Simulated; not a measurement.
Input and output of a relaxation of the atoms for Ca2Si (P1, 12 atoms in the cell).

Computed with PBEsol, default PAW files made with PBE (plane waves).

The change in words: atoms moved at random; relax: default → atoms; relax.f_tol: default → 0.03 eV/Å. Reference geometry:
```
CELL_PARAMETERS angstrom
      7.60545     0.00000     0.00000
      0.00000     4.83215     0.00000
      0.00000     0.00000     9.02186
ATOMIC_POSITIONS crystal
  Ca 0.32890 0.76291 0.06381
  Ca 0.65942 0.24652 0.93022
  Ca 0.16408 0.22973 0.57851
  Ca 0.84388 0.73467 0.43256
  Ca 0.01326 0.24622 0.17985
  Ca 0.98444 0.75966 0.82652
  Ca 0.47049 0.73997 0.67227
  Ca 0.52984 0.24929 0.33011
  Si 0.74453 0.25903 0.60254
  Si 0.25205 0.75366 0.38529
  Si 0.75189 0.76065 0.09306
  Si 0.25721 0.25769 0.90526
```

Reference input (self-consistent single point, DFT, PBEsol, plane waves, default PAW files made with PBE): basis.ecutwfc = 420 eV; kpoints.mp_grid.grid = 3 4 2; hamiltonian.xc = pbesol; hamiltonian.pseudopotentials = {kind: paw} (the program's default PAW files); scf.occupations.method = gaussian; scf.occupations.width = 0.05 eV. This run's input differs from it in these lines:

Input for the program:
```diff
@@ -7,14 +7,14 @@
   atoms:
-    - { symbol: Ca, position: [0.32890200, 0.76290500, 0.06381000] }
-    - { symbol: Ca, position: [0.65941800, 0.24652500, 0.93022300] }
-    - { symbol: Ca, position: [0.16408400, 0.22973400, 0.57850800] }
-    - { symbol: Ca, position: [0.84387500, 0.73466900, 0.43256300] }
-    - { symbol: Ca, position: [0.01325900, 0.24622300, 0.17984600] }
-    - { symbol: Ca, position: [0.98444000, 0.75965900, 0.82652100] }
-    - { symbol: Ca, position: [0.47048900, 0.73996600, 0.67227400] }
-    - { symbol: Ca, position: [0.52984200, 0.24929100, 0.33011200] }
-    - { symbol: Si, position: [0.74453100, 0.25903200, 0.60253800] }
-    - { symbol: Si, position: [0.25205500, 0.75366000, 0.38529100] }
-    - { symbol: Si, position: [0.75189300, 0.76064500, 0.09305700] }
-    - { symbol: Si, position: [0.25721200, 0.25769200, 0.90525600] }
+    - { symbol: Ca, position: [0.32931700, 0.76068600, 0.06147200] }
+    - { symbol: Ca, position: [0.66103500, 0.24681200, 0.92987700] }
+    - { symbol: Ca, position: [0.16319300, 0.23106200, 0.58057100] }
+    - { symbol: Ca, position: [0.84159800, 0.73260000, 0.43446200] }
+    - { symbol: Ca, position: [0.01620900, 0.25062400, 0.18009700] }
+    - { symbol: Ca, position: [0.98331200, 0.75944900, 0.82916900] }
+    - { symbol: Ca, position: [0.47097100, 0.74235500, 0.67147700] }
+    - { symbol: Ca, position: [0.52628500, 0.24842500, 0.32615100] }
+    - { symbol: Si, position: [0.74469800, 0.25931500, 0.60377500] }
+    - { symbol: Si, position: [0.25397700, 0.74826000, 0.38340100] }
+    - { symbol: Si, position: [0.74936600, 0.76632100, 0.09255000] }
+    - { symbol: Si, position: [0.26003800, 0.25409300, 0.90699700] }
 basis:
@@ -28,2 +28,4 @@
   occupations: { method: gaussian, width: 0.05 }
+relax:
+  f_tol: 0.03
 output:
```

The program printed (abridged):

```
   [... SCF lines of the steps left out ...]
relax step   1: F+E_penalty+E_count = -16841.26103236 eV  Δ(F+E_penalty+E_count) = +0.000e0 eV  max|allowed force component| = 6.992e-1 eV/Å  Δτ_max = 0.0000 Å  (6 SCF iters, dr2 threshold 2.25e-5 eV, accepted)
relax step   2: F+E_penalty+E_count = -16841.52288275 eV  Δ(F+E_penalty+E_count) = -2.619e-1 eV  max|allowed force component| = 3.961e-1 eV/Å  Δτ_max = 0.1990 Å  (5 SCF iters, dr2 threshold 3.06e-5 eV, accepted)
relax step   3: F+E_penalty+E_count = -16841.61400172 eV  Δ(F+E_penalty+E_count) = -9.112e-2 eV  max|allowed force component| = 1.669e-2 eV/Å  Δτ_max = 0.0873 Å  (5 SCF iters, dr2 threshold 9.80e-6 eV, accepted)
relax step   4: F+E_penalty+E_count = -16841.61400290 eV  Δ(F+E_penalty+E_count) = -1.176e-6 eV  max|allowed force component| = 1.631e-2 eV/Å  Δτ_max = 0.0000 Å  (4 SCF iters, accepted)
Stability not checked: this state was not tested for a lower state beside it, because too few of the mixer's solves of this state at the end of the SCF gave a …
Free energy (F): -16841.614003 eV
Internal energy: -16841.613995 eV  (E = F + TS)
E sigma→0 (E₀):  -16841.613999 eV
Entropy (-TS):   -0.000008 eV (-0.001 meV/atom)
Fermi energy:    6.595483 eV
--- Forces (eV/Å), atoms counted from 1 ---
  atom   1  Ca    -0.00639657     0.00208546    -0.00448220
  atom   2  Ca     0.00339080    -0.00237758     0.00523927
  atom   3  Ca     0.00549144    -0.00185424    -0.00249456
  atom   4  Ca    -0.00440395    -0.00121356     0.00429334
  atom   5  Ca    -0.01631159     0.00279256     0.00285832
   [... lines left out ...]
    - { symbol: Si, position: [0.7525390981768032, 0.2500975413581622, 0.6045204099886695] }
    - { symbol: Si, position: [0.2468004111935274, 0.7500436364568241, 0.39512393463271905] }
    - { symbol: Si, position: [0.7473489877348594, 0.7504887468661355, 0.10469271626525671] }
    - { symbol: Si, position: [0.25304387848104626, 0.24990519767175493, 0.8952307462177029] }
```

The run converged.  The full log also holds: “iter 5 did not close the SCF: its close was put off for the readings that it lacked (scf_convergence_deferred on its scf_iter line)”.

Summary of the result:
| Item | Result |
|---|---|
| Free energy E − TS (on the zero of these files) | -16841.6140 eV |
| Gap on the k-point mesh | 0.24 eV |
| Pressure | -1.35 GPa |
| Largest force (vector length) | 0.017 eV/Å |
| Relaxation steps | 4 |

The starting cell comes from a database of computed structures (which also holds hypothetical and non-ambient phases and stackings), without a prior relaxation at this level. Its atoms were displaced at random from the sites of space group no. 62. For this run, on top of that: atoms moved at random. The program's pressure includes its estimate of the finite-basis (Pulay) stress.

Cost on one core of a shared machine: roughly 70 s.
